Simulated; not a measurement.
Input and output of a self-consistent single point for NiSi2 (I4mm, 3 atoms in the cell) (unnamed code).

Method of the run: PBE (plane waves, PAW; the unnamed code).

```
NiSi2
1.0
    0.00000     2.69688     2.69688
    2.69688     0.00000     2.69688
    2.69688     2.69688     0.00000
Si Ni
2 1
Direct
  0.25000   0.25000   0.25000
  0.75000   0.75000   0.75000
  0.00927   0.00927   0.99073
```

Reference input (self-consistent single point, DFT, PBE, plane waves, default PAW files): basis.ecutwfc = 30.9 Ry; kpoints.mp_grid.grid = 11 11 11; hamiltonian.xc = pbe; hamiltonian.pseudopotentials = {kind: paw} (the program's default PAW files); scf.occupations.method = gaussian; scf.occupations.width = 0.0073 Ry. This run's input differs from it in these lines:

Input for the unnamed code:
```diff
@@ -12,3 +12,3 @@
 kpoints:
-  mp_grid: { grid: [11, 11, 11] }
+  mp_grid: { grid: [8, 8, 8] }
 hamiltonian:
@@ -17,3 +17,3 @@
 scf:
-  occupations: { method: gaussian, width: 0.0073 Ry }
+  occupations: { method: gaussian, width: 0.0037 Ry }
 output:
```

The program printed (abridged):

```
SCF iter   1: F=—  HF=-7112.377365 eV  |F-HF|=—  |Δ(HF+E_count)|=         —  Δρ=1.50e-2  dr2=6.11e-2  ethr=1.77e-3  ⟨swp⟩=5.4  Hψ=5171  notcnv=0
all-band conjugate gradients solve this SCF's bands
preconditioner: auto → none
SCF iter   2: F=—  HF=-7112.371687 eV  |F-HF|=—  |Δ(HF+E_count)|=   5.68e-3  Δρ=2.30e-3  dr2=2.23e-3  ethr=2.35e-4  ⟨swp⟩=2.0  Hψ=1699  notcnv=0  defer=5
SCF iter   3: F=—  HF=-7112.371473 eV  |F-HF|=—  |Δ(HF+E_count)|=   2.14e-4  Δρ=8.80e-4  dr2=2.59e-4  ethr=8.56e-6  ⟨swp⟩=1.1  Hψ=1074  notcnv=0  defer=5
SCF iter   4: F=—  HF=-7112.371476 eV  |F-HF|=—  |Δ(HF+E_count)|=   3.63e-6  Δρ=1.03e-4  dr2=2.50e-6  ethr=9.97e-7  ⟨swp⟩=1.9  Hψ=1490  notcnv=0  defer=5
SCF iter   5: F=—  HF=-7112.371474 eV  |F-HF|=—  |Δ(HF+E_count)|=   2.05e-6  Δρ=3.29e-5  dr2=4.29e-7  ethr=9.61e-9  ⟨swp⟩=2.0  Hψ=1649  notcnv=0  defer=5
SCF iter   6: F=-7112.371474 eV  HF=-7112.371474 eV  |F-HF|=3.20e-8  |Δ(HF+E_count)|=   3.90e-8  Δρ=1.04e-5  dr2=4.09e-8  ethr=3.85e-10  ⟨swp⟩=4.4  Hψ=3550  notcnv=0
SCF 1 converged in 6 iterations: F = -7112.371474 eV  dr2 = 4.09e-8
Free energy (F): -7112.371474 eV
Internal energy: -7112.369427 eV  (E = F + TS)
E sigma→0 (E₀):  -7112.370451 eV
Entropy (-TS):   -0.002047 eV (-0.682 meV/atom)
Fermi energy:    13.287573 eV
--- Forces (eV/Å), atoms counted from 1 ---
  atom   1  Si    -0.00000000    -0.00000000     0.26514890
  atom   2  Si    -0.00000000     0.00000000     0.26514890
  atom   3  Ni    -0.00000000     0.00000000    -0.53029461
--- Stress (GPa, compression-positive) ---
        4.143062       0.000000       0.000000
        0.000000       4.143062       0.000000
        0.000000       0.000000       3.993225
  P = ⅓ Tr σ = 4.0931 GPa (40.931 kbar)
  The stress holds the Pulay correction. Without it, at fixed plane waves, as pw.x and ABINIT print it: P = 4.0454 GPa
```

The run converged in 6 iterations. Against the reference run the free energy rises by 1.8 meV/atom, the pressure goes from 4.59 to 4.09 GPa and the largest force goes from 0.520 to 0.530 eV/Å.

The starting cell has typed, rounded lattice constants, without a prior relaxation at this level. Its lattice was rescaled by up to half a per cent. One atom was moved a little off its site on purpose. Spin polarisation is off. With a pressure of about 4 GPa the cell is away from its equilibrium volume at this level. The unnamed code's pressure includes its estimate of the finite-basis (Pulay) stress.
